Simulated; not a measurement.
Worked example: self-consistent single point of MnIrO3 (R3c, 10 atoms in the cell) in the unnamed code.

Method: PBE (plane waves, PAW; the unnamed code).

```xyz
10
Lattice="2.7065 1.5626 4.7652 -2.7065 1.5626 4.7652 0.0000 -3.1252 4.7652" Properties=species:S:1:pos:R:3 pbc="T T T"
Mn     0.0000     0.0000     4.1099
Mn     0.0000     0.0000    11.2577
Ir     0.0000     0.0000     0.1830
Ir     0.0000     0.0000     7.3307
O      1.6388     0.2533     5.9564
O     -1.0388     1.2926     5.9564
O     -0.6000    -1.5459     5.9564
O      0.6000     1.5793     8.3390
O     -1.6678    -0.2700     8.3390
O      1.0677    -1.3093     8.3390
```
Moments meant for the start (each program seeds them in its own way; μB, in the order of the atoms Mn Mn Ir Ir O O O O O O): 4.0 4.0 0.0 0.0 0.0 0.0 0.0 0.0 0.0 0.0.

Reference input (self-consistent single point, DFT, PBE, plane waves, default PAW files): basis.ecutwfc = 420 eV; kpoints.mp_grid.grid = 4 4 4; hamiltonian.xc = pbe; hamiltonian.pseudopotentials = {kind: paw} (the program's default PAW files); magnetization.spin_polarized = true; scf.occupations.method = cold; scf.occupations.width = 0.1 eV. This run's input differs from it in these lines:

Input for the unnamed code:
```diff
@@ -20,3 +20,3 @@
   mp_grid:
-    grid: [4, 4, 4]
+    grid: [8, 8, 8]
 hamiltonian:
```

Output (repeated stretches shortened):

```
SCF iter   1: F=—  HF=-35068.551676 eV  |F-HF|=—  |Δ(HF+E_count)|=         —  Δρ=1.18e-1 (↑1.18e-1 ↓8.58e-2)  dr2=5.26e1  dr2_m=5.22e-1  M=7.845 μB ∫|m|=8.391 μB  β_m=0.30  ethr=3.10e-3  ⟨swp⟩=5.3  Hψ=26008  notcnv=0  defer=116
Mixer restart at iter 1: flushing history
all-band conjugate gradients solve this SCF's bands
preconditioner: auto → Kerker (q_TF=auto, 2.643 Å⁻¹)
   [... lines left out ...]
SCF iter  15: F=—  HF=-35065.945538 eV  |F-HF|=—  |Δ(HF+E_count)|=   9.99e-8  S|Δr|=    0.00e0  Δρ=1.10e-5 (↑1.10e-5 ↓5.94e-6)  dr2=2.80e-7  dr2_m=1.48e-8  M=7.992 μB ∫|m|=10.505 μB  β_m=0.87  ethr=1.00e-10  ⟨swp⟩=11.0  Hψ=36329  notcnv=0
SCF iter  16: F=-35065.945538 eV  HF=-35065.945538 eV  |F-HF|=4.98e-9  |Δ(HF+E_count)|=   3.85e-8  S|Δr|=    0.00e0  Δρ=1.90e-6 (↑1.90e-6 ↓1.70e-6)  dr2=2.45e-8  dr2_m=4.42e-10  M=7.992 μB ∫|m|=10.505 μB  ethr=1.00e-10  ⟨swp⟩=2.1  Hψ=27624  notcnv=0
SCF 1 converged in 16 iterations: F = -35065.945538 eV  dr2 = 2.45e-8
Stability not checked (fill_not_monotonic)
Magnetization: 7.9918 μB (53.9959 up, 46.0041 down)
Absolute magnetization: 10.5139 μB (∫|ρ↑−ρ↓|, with the PAW one-centre terms)
Spin contamination: 1.5547 ħ² per cell (⟨S²⟩ above its minimum at these occupations)
Per-site moments (μB) at R_I (Å): [(4.044730034856951, 0.8966579288314812), (4.044730034856945, 0.8966579288314812), (-0.33519554993755113, 0.811582247618827), (-0.33519554993755146, 0.8115822476188268), (-0.03922966887638704, 0.8115822476188271), [...]
Free energy (F): -35065.945538 eV
Internal energy: -35065.947148 eV  (E = F + TS)
   [... lines left out ...]
Fermi energy:    11.693228 eV
   [... lines left out ...]
  atom  10  O      0.40075453    -1.40616201     0.65855975
--- Stress (GPa, compression-positive) ---
      -10.366427       0.000000       0.000000
        0.000000     -10.366427       0.000000
       -0.000000       0.000000     -12.055503
  P = ⅓ Tr σ = -10.9295 GPa (-109.295 kbar)
  The stress holds the Pulay correction. Without it, at fixed plane waves, as pw.x and ABINIT print it: P = -11.5625 GPa
```

The run converged in 16 iterations. Against the reference run the free energy is nearly the same (within 1 meV/atom), the pressure moves little (-10.94 to -10.93 GPa), the largest force goes from 2.280 to 2.291 eV/Å and the size of the net moment stays at 0.80 μB/atom.

The starting cell was generated: these elements placed on a structure prototype, without a prior relaxation; it need not be a known phase or ordering of this composition. The magnetic order is the one reached from the typed start; others were not searched systematically. With a pressure of about -11 GPa the cell is away from its equilibrium volume at this level. Forces in this geometry exceed 1 eV/Å. The unnamed code's pressure includes its estimate of the finite-basis (Pulay) stress. Without the estimate this run gives -11.56 GPa.

Cost on one core of a shared machine: roughly 3 min.
